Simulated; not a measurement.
Planning a run of the program on LiNbO3 (R3c). The input:

```yaml
crystal:
  lattice:
    - [2.5758, 1.4871388234, 4.623]
    - [-2.5758, 1.4871388234, 4.623]
    - [0.0, -2.9742776468, 4.623]
  atoms:
    - { symbol: Li, position: [0.2815, 0.2815, 0.2815] }
    - { symbol: Li, position: [0.7815, 0.7815, 0.7815] }
    - { symbol: Nb, position: [5.5e-05, 5.5e-05, 5.5e-05] }
    - { symbol: Nb, position: [0.500055, 0.500055, 0.500055] }
    - { symbol: O, position: [0.11231, 0.35836, 0.71959] }
    - { symbol: O, position: [0.71959, 0.11231, 0.35836] }
    - { symbol: O, position: [0.35836, 0.71959, 0.11231] }
    - { symbol: O, position: [0.21959, 0.85836, 0.61231] }
    - { symbol: O, position: [0.85836, 0.61231, 0.21959] }
    - { symbol: O, position: [0.61231, 0.21959, 0.85836] }
kpoints:
  mp_grid: { grid: [4, 4, 4] }
hamiltonian:
  xc: pbe
  pseudopotentials: { kind: paw, paw: { folder: soft_1 } }
scf:
  occupations: { method: fixed }
gw:
  n_empty_bands: 317
  ecut_chi: 150
  qp_bands: [v1, c1]
  screening: { model: contour_deformation }
  bse:
    transition_bands: [v7, c6]
    qp_source: gw
    spin: both
    broadening: 0.15
    e_max: 9
    de: 0.1
    n_excitons: 12
```

```sh
dft run input.yaml --threads 3 --pin off --max-ram 92160MiB --backend cuda --events-out ev --progress --plain --runs-dir out --devices 1 --max-vram 13GiB
```

Question: How long will it take on 1 × NVIDIA H100 80GB HBM3 (shared by 6 runs) with 3 threads of AMD EPYC 7R13 (Zen 3), shared host, and how much memory?

It took 46 s; on shared hardware allow 23 s to 91 s. Peak host memory was 1.8 GiB. The sizes that set the cost: 2091 plane waves a state, 13 irreducible k points, 351 bands summed, 453 plane waves in the screening, 2754 rows in the electron-hole matrix and 9 SCF cycles.

The kernel grows as the square of the matrix size, and full diagonalisation as its cube.

[Paths, hosts, dates, memory and timing lines, banners, echoed tables and standing remarks are left out of the program output.]

[Logs are printed without paths, hosts, clocks, repeated set-up lines and the standing remarks that a program may print on its own settings, such as how far it seeks lower states.]

[Runs of the session that timed out or met a known fault of the program may be left out.]

[Cells called generated may have been cut or substituted from an entry of the Crystallography Open Database or the Materials Project.]

[Hosts, paths, dates, database ids (printed as entryN), source tags and the programs' standing remarks are cut or masked in the printed files.]
